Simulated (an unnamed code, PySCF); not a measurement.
Process, species as SMILES: CCC(=O)O + 3 C (CH4) → C=O (CH2O) [formaldehyde] + 2 CC (C2H6) [ethane] + CO (CH4O) [methanol]
Geometries: B3LYP-D3(BJ)/def2-TZVP minima from the unnamed code, one conformer each, not searched for the lowest.
Geometry of the first species:
```xyz
11

C     -1.9343     0.0872     0.3554
C     -0.7544     0.3524    -0.5673
C      0.5650    -0.0805     0.0182
O      0.7311    -0.5879     1.0962
O      1.5915     0.1712    -0.8309
H     -1.8180     0.6163     1.3009
H     -2.0216    -0.9749     0.5833
H     -2.8622     0.4170    -0.1129
H     -0.8697    -0.1616    -1.5256
H     -0.6681     1.4140    -0.8150
H      2.4015    -0.1308    -0.3911
```

Wanted: bond separation energy (enthalpy at 298 K, with B3LYP-D3(BJ) rigid-rotor harmonic-oscillator terms from PySCF), in kcal/mol. Valence correlation only, unless marked. No spin-orbit coupling. Non-relativistic. CBS(X,Y): correlation extrapolated as X^-3; Hartree-Fock from the larger set. The bracket is a focal-point correction in the basis named.

From measured enthalpies of formation at 298 K: 48.3 kcal/mol (CCC(=O)O -108.9, CRC Handbook; C (CH4) -17.8, ATcT 1.112; C=O (CH2O) -26.1, ATcT 1.112; CC (C2H6) -20.0, ATcT 1.112; CO (CH4O) -48.0, ATcT 1.112). It holds spin-orbit effects, and any other conformers, which the calculations lack, and core correlation, which the frozen-core levels lack. This is an older compilation, not checked against later work.

```tsv
level	program	bond separation energy (kcal/mol)	error against measurement
HF/STO-3G	unnamed code	35.1	-13.2
HF/cc-pVTZ	unnamed code	44.9	-3.4
RI-HF/cc-pVQZ	unnamed code	44.2	-4.1
PBE-D3(BJ)/def2-TZVPD	unnamed code + dftd3	48.2	-0.1
r2SCAN/def2-TZVPD	unnamed code	51.0	2.7
PBE0-D3(BJ)/def2-TZVPD	unnamed code + dftd3	48.0	-0.3
PBE0-D4/def2-TZVP	unnamed code + dftd4	49.0	0.7
PBE0/def2-TZVP	unnamed code	48.3	0.0
r2SCANh/def2-TZVPD	unnamed code	50.6	2.3
r2SCAN0/def2-TZVPD	unnamed code	50.0	1.7
CAM-B3LYP-D3(BJ)/def2-TZVPD	unnamed code + dftd3	47.4	-0.9
CAM-B3LYP/def2-TZVPD	unnamed code	46.8	-1.5
LC-wPBE/def2-TZVPD	unnamed code	47.7	-0.6
wB97M-V/def2-TZVPD	unnamed code	47.6	-0.7
B2GP-PLYP-D3(BJ)/def2-TZVPD	unnamed code + dftd3	47.4	-0.9
B2PLYP-D3(BJ)/def2-TZVPD	unnamed code + dftd3	47.1	-1.2
MP2/6-31G	unnamed code	48.3	0.0
CCSD/STO-3G	unnamed code	32.3	-16.0
CCSD/aug-cc-pVTZ	unnamed code	45.2	-3.1
CCSD(T)/STO-3G	unnamed code	34.7	-13.6
RI-MP2/CBS(cc-pVTZ,cc-pVQZ)+[CCSD(T)-MP2]/cc-pVTZ	unnamed code	46.6	-1.7
```
